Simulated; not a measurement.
**S on Ir(111): change of the work function**

Wanted: Δφ(θ) for S/Ir(111), starting from the fcc site.

Main program and level: unnamed code; plane-wave DFT, PBE, built-in PAW.

Most raw output is cut from this account.

## Step 1: The starting structure

The cell holds 4 atoms: 4 Ir. Its edges and angles: a = 2.715 Å, b = 2.715 Å, c = 24.651 Å, α = 90.0°, β = 90.0°, γ = 60.0°. Vacuum lies along c.

## Step 2: The clean slab

The bare slab comes first, as the zero from which every change is counted. The two lowest layers are held at bulk places and the upper ones relax. The dipole correction removes the false field that a one-sided slab makes across the periodic vacuum, so each face gets a flat vacuum level of its own.

input.yaml reads:

```yaml
crystal:
  lattice:
    - [2.7152900398, 0.0, 0.0]
    - [1.3576450199, 2.3515101531, 0.0]
    - [0.0, 0.0, 24.6510751011]
  atoms:
    - { symbol: Ir, position: [0.0, 0.0, 0.3650956383] }
    - { symbol: Ir, position: [0.3333333333, 0.3333333333, 0.4550318794] }
    - { symbol: Ir, position: [0.6666666667, 0.6666666667, 0.5449681206] }
    - { symbol: Ir, position: [0.0, 0.0, 0.6349043617] }
kpoints:
  mp_grid: { grid: [12, 12, 1] }
hamiltonian:
  xc: pbe
scf:
  occupations: { method: fermi_dirac, width: 0.1 }
  convergence: { dr2_threshold: 1.0e-08 }
efield:
  axis: 3
  dipole_correction: true
  ramp_position: 0.97
  ramp_width: 0.06
relax:
  f_tol: 0.02
  max_steps: 60
  constraints: [{ sites: [0, 1] }]
output:
  write_potential: true
  write_density: true
  volumetric_format: npy
```

The run is started by

```bash
$ dft run input.yaml --threads 4 --pin off --max-ram 16384MiB --backend cpu --events-out ev --progress --plain --runs-dir out
```

It took 11 s on 4 threads of Arm Neoverse V1, shared host; peak memory 0.47 GiB; 41 s of CPU time.

Relaxation path:

```
step  energy less that of the first step (eV)  largest force component (eV/Å)
   1                                   0.0000                          0.1352
   2                                   0.0012                          0.2063
   3                                  -0.0009                          0.0028
```

Relaxation step 2 was tried and not accepted.

The run keeps the 6 symmetry operations that it works with, so distortions that break them were not tested.

The atoms that moved most (Å):

| atom | dx | dy | dz | length |
| --- | --- | --- | --- | --- |
| Ir4 | 0.000 | 0.000 | -0.016 | 0.016 |

Final coordinates:

```xyz
4
Lattice="2.7153 0.0000 0.0000 1.3576 2.3515 0.0000 0.0000 0.0000 24.6511" Properties=species:S:1:pos:R:3
Ir    0.0000    0.0000    9.0000
Ir    1.3576    0.7838   11.2170
Ir    2.7153    1.5677   13.4315
Ir    0.0000    0.0000   15.6353
```

This step gave:

| Quantity | Value |
| --- | --- |
| energy at zero smearing | -47739.4651 eV |
| work function, upper face | 5.486 eV |
| dipole along the normal | 2.68e-4 e·Å |

Running mean over 2.217 Å of the planar mean; the ramp of the sawtooth is left out. Electron's electrostatic potential energy less the Fermi level against z:

```csv
z (Å),electron's electrostatic potential energy less the Fermi level (eV)
3.5,5.49
4.0,5.49
4.5,5.49
5.0,5.49
5.5,5.47
6.0,5.42
6.5,5.19
7.0,4.28
7.5,0.793
8.0,-5.49
8.5,-10.8
9.0,-12.7
9.5,-13.1
10.0,-13.3
10.5,-13.4
11.0,-13.5
11.5,-13.6
12.0,-13.6
12.5,-13.6
13.0,-13.6
13.5,-13.6
14.0,-13.6
14.5,-13.5
15.0,-13.3
15.5,-12.9
16.0,-11.7
16.5,-7.22
17.0,-0.753
17.5,3.68
18.0,5.04
18.5,5.38
19.0,5.46
19.5,5.48
20.0,5.48
20.5,5.49
21.0,5.49
21.5,5.49
```

The relaxation took 3 steps and lowered the energy by 9.4e-4 eV; the largest force on the free atoms ends at 0.0028 eV/Å.

The work function of the upper face is 5.49 eV.

## Step 3: The covered slab, k-mesh 4×4×1, coverage 0.111 ML

System of this step: Ir36S (S/Ir(111)). The cell holds 37 atoms: 36 Ir and 1 S. Its edges and angles: a = 8.146 Å, b = 8.146 Å, c = 26.626 Å, α = 90.0°, β = 90.0°, γ = 60.0°. Vacuum lies along c.

The clean slab as it ended is repeated in the plane and the adsorbate is set on one face; the cell's size fixes the coverage, and the k-mesh shrinks with it to keep the sampling density about even. Adsorbate and upper layers relax, since the dipole depends on the height.

input.yaml reads:

```yaml
crystal:
  lattice:
    - [8.1458701194, 0.0, 0.0]
    - [4.0729350597, 7.0545304593, 0.0]
    - [0.0, 0.0, 26.6258964642]
  atoms:
    - { symbol: Ir, position: [0.0, 0.0, 0.338016788] }
    - { symbol: Ir, position: [0.1111111111, 0.1111111111, 0.4212825303] }
    - { symbol: Ir, position: [0.2222222222, 0.2222222222, 0.5044513407] }
    - { symbol: Ir, position: [0.0, 0.0, 0.5872208998] }
    - { symbol: Ir, position: [0.0, 0.3333333333, 0.338016788] }
    - { symbol: Ir, position: [0.1111111111, 0.4444444444, 0.4212825303] }
    - { symbol: Ir, position: [0.2222222222, 0.5555555556, 0.5044513407] }
    - { symbol: Ir, position: [0.0, 0.3333333333, 0.5872208998] }
[... 25 atom lines left out ...]
    - { symbol: Ir, position: [0.7777777778, 0.7777777778, 0.4212825303] }
    - { symbol: Ir, position: [0.8888888889, 0.8888888889, 0.5044513407] }
    - { symbol: Ir, position: [0.6666666667, 0.6666666667, 0.5872208998] }
    - { symbol: S, position: [0.1111111111, 0.1111111111, 0.661983212] }
kpoints:
  mp_grid: { grid: [4, 4, 1] }
hamiltonian:
  xc: pbe
scf:
  occupations: { method: fermi_dirac, width: 0.1 }
  convergence: { dr2_threshold: 1.0e-08 }
efield:
  axis: 3
  dipole_correction: true
  ramp_position: 0.97
  ramp_width: 0.06
relax:
  f_tol: 0.02
  max_steps: 60
  constraints:
    - { sites: [0, 1, 4, 5, 8, 9, 12, 13, 16, 17, 20, 21, 24, 25, 28, 29, 32, 33] }
output:
  write_potential: true
  write_density: true
  volumetric_format: npy
```

Wall time 10 min (4 threads); peak memory 9.5 GiB; 30 min of CPU time.

Step by step:

```
step  energy less that of the first step (eV)  largest force component (eV/Å)
   1                                   0.0000                          2.9208
   2                                  -0.5854                          0.9276
   3                                  -0.6281                          0.2996
   4                                  -0.6329                          0.0174
```

Forces are held to the 6 operations that the run works with; a distortion that breaks them can't arise in this run.

The atoms that moved most (Å):

| atom | dx | dy | dz | length |
| --- | --- | --- | --- | --- |
| S37 | 0.000 | 0.000 | -0.260 | 0.260 |
| Ir8 | 0.000 | 0.046 | 0.082 | 0.094 |
| Ir16 | 0.039 | -0.023 | 0.082 | 0.094 |
| Ir4 | -0.039 | -0.023 | 0.082 | 0.094 |
| Ir24 | 0.000 | -0.035 | -0.006 | 0.036 |
| Ir32 | -0.031 | 0.018 | -0.006 | 0.036 |
| Ir20 | 0.031 | 0.018 | -0.006 | 0.036 |
| Ir12 | 0.000 | 0.000 | -0.011 | 0.011 |

The relaxed structure:

```xyz
37
Lattice="8.1459 0.0000 0.0000 4.0729 7.0545 0.0000 0.0000 0.0000 26.6259" Properties=species:S:1:pos:R:3
Ir    0.0000    0.0000    9.0000
Ir    1.3576    0.7838   11.2170
Ir    2.7081    1.5635   13.4377
Ir   -0.0395   -0.0228   15.7171
Ir    1.3576    2.3515    9.0000
Ir    2.7153    3.1353   11.2170
Ir    4.0705    3.9206   13.4297
Ir    1.3576    2.3971   15.7171
Ir    2.7153    4.7030    9.0000
Ir    4.0729    5.4869   11.2170
Ir    5.4306    6.2790   13.4377
Ir    2.7152    4.7031   15.6242
Ir    2.7153    0.0000    9.0000
Ir    4.0729    0.7838   11.2170
Ir    5.4306    1.5649   13.4297
Ir    2.7548   -0.0228   15.7171
Ir    4.0729    2.3515    9.0000
Ir    5.4306    3.1353   11.2170
Ir    6.7906    3.9206   13.4297
Ir    4.1037    2.3692   15.6297
Ir    5.4306    4.7030    9.0000
Ir    6.7882    5.4869   11.2170
Ir    8.1439    6.2718   13.4351
Ir    5.4306    4.6676   15.6297
Ir    5.4306    0.0000    9.0000
Ir    6.7882    0.7838   11.2170
Ir    8.1530    1.5635   13.4377
Ir    5.4306   -0.0001   15.6242
Ir    6.7882    2.3515    9.0000
Ir    8.1459    3.1353   11.2170
Ir    9.5035    3.9169   13.4351
Ir    6.7575    2.3692   15.6297
Ir    8.1459    4.7030    9.0000
Ir    9.5035    5.4869   11.2170
Ir   10.8631    6.2718   13.4351
Ir    8.1460    4.7031   15.6242
S     1.3576    0.7838   17.3658
```

This step gave:

```
energy at zero smearing        : -430559.3997 eV
work function, upper face      : 5.260 eV
work function, lower face      : 5.493 eV
dipole along the normal        : 0.07420 e·Å
step between the vacuum levels : -0.2337 eV
```

Running mean over 2.217 Å of the planar mean; the ramp of the sawtooth is left out. Electron's electrostatic potential energy less the Fermi level against z:

z (Å), electron's electrostatic potential energy less the Fermi level (eV) and a bar from the least value:
```
      3.5        5.5 ##############################
      4.0        5.5 ##############################
      4.5        5.5 ##############################
      5.0        5.5 ##############################
      5.5        5.5 ##############################
      6.0        5.4 ##############################
      6.5        5.2 ##############################
      7.0        4.3 ############################
      7.5        0.8 #######################
      8.0       -5.5 #############
      8.5      -10.8 ####
      9.0      -12.7 #
      9.5      -13.1 #
     10.0      -13.3 
     10.5      -13.4 
     11.0      -13.5 
     11.5      -13.6 
     12.0      -13.6 
     12.5      -13.6 
     13.0      -13.6 
     13.5      -13.5 
     14.0      -13.4 
     14.5      -13.3 
     15.0      -13.2 #
     15.5      -13.1 #
     16.0      -12.2 ##
     16.5       -8.3 ########
     17.0       -2.2 ##################
     17.5        2.3 #########################
     18.0        3.9 ###########################
     18.5        4.6 #############################
     19.0        5.0 #############################
     19.5        5.2 ##############################
     20.0        5.3 ##############################
     20.5        5.3 ##############################
     21.0        5.3 ##############################
     21.5        5.3 ##############################
     22.0        5.3 ##############################
     22.5        5.3 ##############################
     23.0        5.3 ##############################
     23.5        5.3 ##############################
```

The relaxation took 4 steps and lowered the energy by 0.63 eV; the largest force on the free atoms ends at 0.017 eV/Å.

The covered face has 5.26 eV, -0.23 eV against the clean one; the bare back face has moved by -0.00 eV, a measure of how thin the slab is.

## Step 4: The covered slab, k-mesh 6×6×1, coverage 0.25 ML

System of this step: Ir16S (S/Ir(111)). The cell holds 17 atoms: 16 Ir and 1 S. Cell: a = 5.431 Å, b = 5.431 Å, c = 26.626 Å, α = 90.0°, β = 90.0°, γ = 60.0°. Vacuum lies along c.

Another coverage, to see how the dipoles act on each other as their distance changes.

input.yaml reads:

```yaml
crystal:
  lattice:
    - [5.4305800796, 0.0, 0.0]
    - [2.7152900398, 4.7030203062, 0.0]
    - [0.0, 0.0, 26.6258964642]
  atoms:
    - { symbol: Ir, position: [0.0, 0.0, 0.338016788] }
    - { symbol: Ir, position: [0.1666666667, 0.1666666667, 0.4212825303] }
    - { symbol: Ir, position: [0.3333333333, 0.3333333333, 0.5044513407] }
    - { symbol: Ir, position: [0.0, 0.0, 0.5872208998] }
    - { symbol: Ir, position: [0.0, 0.5, 0.338016788] }
    - { symbol: Ir, position: [0.1666666667, 0.6666666667, 0.4212825303] }
    - { symbol: Ir, position: [0.3333333333, 0.8333333333, 0.5044513407] }
    - { symbol: Ir, position: [0.0, 0.5, 0.5872208998] }
    - { symbol: Ir, position: [0.5, 0.0, 0.338016788] }
    - { symbol: Ir, position: [0.6666666667, 0.1666666667, 0.4212825303] }
    - { symbol: Ir, position: [0.8333333333, 0.3333333333, 0.5044513407] }
    - { symbol: Ir, position: [0.5, 0.0, 0.5872208998] }
    - { symbol: Ir, position: [0.5, 0.5, 0.338016788] }
    - { symbol: Ir, position: [0.6666666667, 0.6666666667, 0.4212825303] }
    - { symbol: Ir, position: [0.8333333333, 0.8333333333, 0.5044513407] }
    - { symbol: Ir, position: [0.5, 0.5, 0.5872208998] }
    - { symbol: S, position: [0.1666666667, 0.1666666667, 0.661983212] }
kpoints:
  mp_grid: { grid: [6, 6, 1] }
hamiltonian:
  xc: pbe
scf:
  occupations: { method: fermi_dirac, width: 0.1 }
  convergence: { dr2_threshold: 1.0e-08 }
efield:
  axis: 3
  dipole_correction: true
  ramp_position: 0.97
  ramp_width: 0.06
relax:
  f_tol: 0.02
  max_steps: 60
  constraints: [{ sites: [0, 1, 4, 5, 8, 9, 12, 13] }]
output:
  dos: { projected: true, e_range: [-8, 4] }
  write_potential: true
  write_density: true
  volumetric_format: npy
  elf: true
```

It took 2.3 min on 4 threads; peak memory 2.7 GiB.

The steps of the relaxation:

| step | energy less that of the first step (eV) | largest force component (eV/Å) |
| --- | --- | --- |
| 1 | 0.0000 | 2.8877 |
| 2 | -0.4760 | 0.6993 |
| 3 | -0.5184 | 0.1400 |
| 4 | -0.5204 | 0.0237 |
| 5 | -0.5206 | 0.0163 |

The run keeps the 6 symmetry operations that it works with, so distortions that break them were not tested.

The atoms that moved most (Å):

| atom | dx | dy | dz | length |
| --- | --- | --- | --- | --- |
| S17 | 0.000 | 0.000 | -0.263 | 0.263 |
| Ir4 | -0.028 | -0.016 | 0.057 | 0.065 |
| Ir8 | 0.000 | 0.033 | 0.057 | 0.065 |
| Ir12 | 0.028 | -0.016 | 0.057 | 0.065 |
| Ir11 | 0.001 | 0.000 | 0.008 | 0.008 |
| Ir7 | 0.000 | 0.001 | 0.008 | 0.008 |
| Ir3 | -0.001 | 0.000 | 0.008 | 0.008 |
| Ir16 | 0.000 | 0.000 | -0.005 | 0.005 |

Final coordinates:

```cif
data_structure
_symmetry_space_group_name_H-M 'P 1'
_symmetry_Int_Tables_number 1
_cell_length_a 5.4306
_cell_length_b 5.4306
_cell_length_c 26.6259
_cell_angle_alpha 90.000
_cell_angle_beta 90.000
_cell_angle_gamma 60.000
_cell_volume 680.03
loop_
_atom_site_label
_atom_site_type_symbol
_atom_site_fract_x
_atom_site_fract_y
_atom_site_fract_z
_atom_site_occupancy
Ir1 Ir 0.00000 0.00000 0.33802 1
Ir2 Ir 0.16667 0.16667 0.42128 1
Ir3 Ir 0.33325 0.33325 0.50474 1
Ir4 Ir 0.99654 0.99654 0.58935 1
Ir5 Ir 0.00000 0.50000 0.33802 1
Ir6 Ir 0.16667 0.66667 0.42128 1
Ir7 Ir 0.33325 0.83351 0.50474 1
Ir8 Ir 0.99654 0.50692 0.58935 1
Ir9 Ir 0.50000 0.00000 0.33802 1
Ir10 Ir 0.66667 0.16667 0.42128 1
Ir11 Ir 0.83351 0.33325 0.50474 1
Ir12 Ir 0.50692 0.99654 0.58935 1
Ir13 Ir 0.50000 0.50000 0.33802 1
Ir14 Ir 0.66667 0.66667 0.42128 1
Ir15 Ir 0.83333 0.83333 0.50450 1
Ir16 Ir 0.50000 0.50000 0.58703 1
S17 S 0.16667 0.16667 0.65211 1
```

This step gave:

```yaml
energy_at_zero_smearing: -191861.9451 eV
work_function_upper_face: 5.043 eV
work_function_lower_face: 5.502 eV
dipole_along_the_normal: 0.06471 e·Å
step_between_the_vacuum_levels: -0.4584 eV
```

The density of states has structure finer than the step of the table below, so its rows give means over 0.25 eV, whole bins alone (the curve runs from -8 to 1.98 eV). Peaks (eV: height): -3.910: 38.5, -3.430: 42.2, -3.040: 38.2, -2.950: 46.5, -2.110: 49.8, -1.980: 43.2, -1.230: 51.1.

Table of density of states by energy, zero at the Fermi level; means over each step:

energy (eV), density of states (states/eV a cell) and a bar from the least value:
```
    -7.75        3.3 
    -7.50       10.4 ########
    -7.25       12.0 #########
    -7.00       13.4 ###########
    -6.75       17.9 ################
    -6.50       18.6 ################
    -6.25       21.1 ###################
    -6.00       15.0 #############
    -5.75       14.1 ############
    -5.50       17.6 ###############
    -5.25       15.8 ##############
    -5.00       19.1 #################
    -4.75       18.2 ################
    -4.50       17.1 ###############
    -4.25       17.8 ################
    -4.00       22.7 #####################
    -3.75       21.3 ###################
    -3.50       29.5 ############################
    -3.25       27.4 ##########################
    -3.00       31.1 ##############################
    -2.75       16.5 ##############
    -2.50       14.9 ############
    -2.25       17.2 ###############
    -2.00       25.0 #######################
    -1.75       18.4 ################
    -1.50       15.2 #############
    -1.25       22.5 #####################
    -1.00       19.3 #################
    -0.75       20.6 ###################
    -0.50       19.9 ##################
    -0.25       15.4 #############
     0.00       18.5 ################
     0.25       18.3 ################
     0.50       22.7 #####################
     0.75       21.1 ###################
     1.00       20.2 ##################
     1.25       12.8 ##########
     1.50       11.8 #########
     1.75        5.4 ##
```

Projected DOS per atom over height of the atomic layer and energy from the Fermi level. Layers: Ir4 Ir4 Ir4 Ir4 S from below.

Ten even steps from '0' (0.16 states/eV) to '9' (2.23 states/eV), each cell a mean:
```
10000
22342
46541
55530
53340
54350
63350
53450
64451
53351
73341
96671
66661
35552
34533
34445
33344
34422
36532
15531
03310
01100
```
Columns: height of the atomic layer (Å) from 9 to 17.4 (not evenly spaced); rows upwards: energy from the Fermi level (eV) from -7.96 to 1.95.

ELF in the ca plane at fractional y = 0.167, with atoms of Ir and S within 0.2 Å of it. It is the smooth field of the valence electrons, not physical close to the nuclei.

Values, 8 rows by 16 columns, each cell a mean:
```
0.40 0.31 0.29 0.30 0.34 0.37 0.32 0.40 0.35 0.46 0.22 0.02 0.00 0.00 0.00 0.00
0.31 0.29 0.43 0.41 0.31 0.30 0.26 0.32 0.25 0.08 0.02 0.00 0.00 0.00 0.00 0.00
0.33 0.29 0.53 0.51 0.29 0.26 0.20 0.34 0.26 0.05 0.00 0.00 0.00 0.00 0.00 0.00
0.32 0.29 0.45 0.42 0.30 0.29 0.26 0.32 0.25 0.07 0.01 0.00 0.00 0.00 0.00 0.00
0.40 0.31 0.29 0.30 0.34 0.37 0.32 0.40 0.35 0.44 0.21 0.02 0.00 0.00 0.00 0.00
0.31 0.29 0.43 0.41 0.30 0.30 0.25 0.28 0.62 0.82 0.61 0.09 0.00 0.00 0.00 0.00
0.33 0.29 0.53 0.51 0.29 0.26 0.18 0.29 0.45 0.61 0.75 0.14 0.00 0.00 0.00 0.00
0.32 0.29 0.45 0.43 0.30 0.29 0.25 0.29 0.62 0.81 0.63 0.10 0.00 0.00 0.00 0.00
```
Columns run along c (16.0 Å, from fractional 0.32 to 0.92 of the cell), rows up along a (5.4 Å). Atoms in or near the plane, at fractional coordinates: Ir at (0.42, 0.17), Ir at (0.42, 0.67), S at (0.65, 0.17).

Valence density in the ca plane at fractional y = 0.167, with atoms of Ir and S within 0.2 Å of it. It is the smooth field of the valence electrons, not physical close to the nuclei.

Values in e/Å³, 8 rows by 16 columns, each cell a mean:
```
1.5 0.7 0.4 0.4 0.9 1.4 0.6 1.5 0.4 0.1 0.0 0.0 0.0 0.0 0.0 0.0
0.7 0.5 2.1 1.8 0.5 0.7 0.4 0.7 0.2 0.0 0.0 0.0 0.0 0.0 0.0 0.0
0.3 0.4 5.6 4.9 0.4 0.3 0.2 0.3 0.1 0.0 0.0 0.0 0.0 0.0 0.0 0.0
0.7 0.5 2.4 2.1 0.5 0.6 0.4 0.7 0.2 0.0 0.0 0.0 0.0 0.0 0.0 0.0
1.5 0.7 0.4 0.4 0.9 1.4 0.6 1.5 0.4 0.1 0.0 0.0 0.0 0.0 0.0 0.0
0.7 0.5 2.1 1.8 0.5 0.7 0.3 0.7 0.8 0.7 0.1 0.0 0.0 0.0 0.0 0.0
0.3 0.4 5.6 4.9 0.4 0.3 0.2 0.4 0.8 0.8 0.2 0.0 0.0 0.0 0.0 0.0
0.7 0.5 2.4 2.1 0.5 0.6 0.3 0.7 0.8 0.7 0.1 0.0 0.0 0.0 0.0 0.0
```
Columns run along c (16.0 Å, from fractional 0.32 to 0.92 of the cell), rows up along a (5.4 Å). Atoms in or near the plane, at fractional coordinates: Ir at (0.42, 0.17), Ir at (0.42, 0.67), S at (0.65, 0.17).

Electrostatic potential energy in the ca plane at fractional y = 0.167, with atoms of Ir and S within 0.2 Å of it. With pseudopotentials it is smooth inside the atoms' cores, unlike the true potential.

Ten even steps from '0' (-43 eV) to '9' (11 eV), each cell a mean:
```
63358888888863357874357899999999999999999999
63368887788863357874358999999999999999999999
86678852247886678887678999999999999999999999
98888610005888889998889999999999999999999999
99998500004898899999999999999999999999999999
88888610015888889998889999999999999999999999
76678863358876678886578999999999999999999999
63358888888863357874357999999999999999999999
63368887788863357874357888999999999999999999
86678852247886678987677645799999999999999999
98888610005888889998887212389999999999999999
99998500004898899999886233279999999999999999
88888610015888889998887312489999999999999999
76678863358876678886677756799999999999999999
```
Columns run along c (16.0 Å, from fractional 0.32 to 0.92 of the cell; values clipped at the 3rd and 97th percentile), rows up along a (5.4 Å). Atoms in or near the plane, at fractional coordinates: Ir at (0.42, 0.17), Ir at (0.42, 0.67), S at (0.65, 0.17).

The relaxation took 5 steps and lowered the energy by 0.52 eV; the largest force on the free atoms ends at 0.016 eV/Å.

By hand: a sheet of dipoles makes a step −p/(ε₀A) in the electron's potential. With e/ε₀ = 180.95 V·Å, p = 0.06471 e·Å and A = 25.54 Å², that is −180.95 × (0.06471) / 25.54 = -0.458 eV, and the two vacuum levels of the run differ by -0.458 eV.

The covered face has 5.04 eV, -0.44 eV against the clean one; the bare back face has moved by +0.01 eV, a measure of how thin the slab is.

(Continued in part 2 of 2.)

[Logs are printed without paths, hosts, clocks, repeated set-up lines and the standing remarks that a program may print on its own settings, such as how far it seeks lower states.]

[Hosts, paths, dates, database ids (printed as entryN), source tags and the programs' standing remarks are cut or masked in the printed files.]

[Maps of the electrostatic potential energy from the program leave out the sawtooth potential of an applied field or a dipole correction, so their vacuum need not be flat; planar profiles and work functions include it.]

[The density of states shown here was stored with 400 of the rows of the run's finer table, so its peaks can read low, often by over a quarter, or be missed, and its means over a window can be off by a tenth or more.]
